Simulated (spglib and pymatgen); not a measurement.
Film: Lu2FeC4, Ibam (No. 72), a = 7.4298 Å, b = 9.3106 Å, c = 4.9326 Å, α = β = γ = 90.00°.

Substrate: InP, F-43m (No. 216), a = b = c = 5.9039 Å, α = β = γ = 90.00°; face (001).

Q: Find a small coincidence cell for low-index faces of Lu2FeC4 on InP (001), and its misfit.

A: One answer among several that fit: lattice matching after Zur and McGill, cells up to 250 Å², about 3 % in length and 1 % in angle, strain as put on the film; geometry alone, chemistry at the interface ignored.

```json
[
 {"film face": "(100)", "film meshes": "none", "substrate meshes": "–", "area (Å²)": "–", "side 1 (Å)": "–", "side 2 (Å)": "–", "angle (°)": "–", "strain 1 (%)": "–", "strain 2 (%)": "–"},
 {"film face": "(010)", "film meshes": "6", "substrate meshes": "13", "area (Å²)": "226.6", "side 1 (Å)": "15.05", "side 2 (Å)": "15.05", "angle (°)": "90.0", "strain 1 (%)": "+1.7", "strain 2 (%)": "+1.3"},
 {"film face": "(001)", "film meshes": "none", "substrate meshes": "–", "area (Å²)": "–", "side 1 (Å)": "–", "side 2 (Å)": "–", "angle (°)": "–", "strain 1 (%)": "–", "strain 2 (%)": "–"},
 {"film face": "(110)", "film meshes": "7", "substrate meshes": "12", "area (Å²)": "209.1", "side 1 (Å)": "11.81", "side 2 (Å)": "18.67", "angle (°)": "71.6", "strain 1 (%)": "-0.9", "strain 2 (%)": "+2.2"}
]
```

InP: Coordinates from mp-20351 of the Materials Project (computed, not measured).

Structure: Materials Project mp-1104515, relaxed with DFT. Worked out with spglib and pymatgen to 0.01 Å.
